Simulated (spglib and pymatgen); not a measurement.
# Pr3Sb5Pd6 in Pmmn

Space group Pmmn, origin choice 1 (No. 59); a = 4.4643 Å, b = 13.5053 Å, c = 10.2540 Å, α = 90.00°, β = 90.00°, γ = 90.00°

| atom | site | symmetry | x | y | z |
|---|---|---|---|---|---|
| Pr | 2b | mm2 | 0.5000 | 0.0000 | 0.2578 |
| Pr | 4e | m.. | 0.0000 | 0.1731 | 0.7477 |
| Sb | 4e | m.. | 0.0000 | 0.3717 | 0.0195 |
| Sb | 4e | m.. | 0.0000 | 0.1645 | 0.3630 |
| Sb | 2b | mm2 | 0.0000 | 0.5000 | 0.3387 |
| Pd | 4e | m.. | 0.0000 | 0.3382 | 0.4933 |
| Pd | 2a | mm2 | 0.0000 | 0.0000 | 0.5127 |
| Pd | 4e | m.. | 0.0000 | 0.1813 | 0.1080 |
| Pd | 2a | mm2 | 0.0000 | 0.0000 | 0.9801 |

**Question.** Describe the stacking of atomic layers parallel to (100) and the surface mesh of an ideal cut.

**Answer.** Surface mesh 10.254 Å × 13.505 Å, angle 90.0°, area 138.48 Å². The stacking repeats (up to a lateral shift) every 4.464 Å. Layers (atoms within 0.1 Å grouped), per mesh:

```
layer  height (Å)        atoms  gap to next (Å)
-----  ----------  -----------  ---------------
1            0.00  Pd6 Pr3 Sb5             2.23
2            2.23  Pd6 Pr3 Sb5             2.23
```

Coordinates from mp-542566 of the Materials Project (computed, not measured). Worked out with spglib and pymatgen to 0.01 Å.
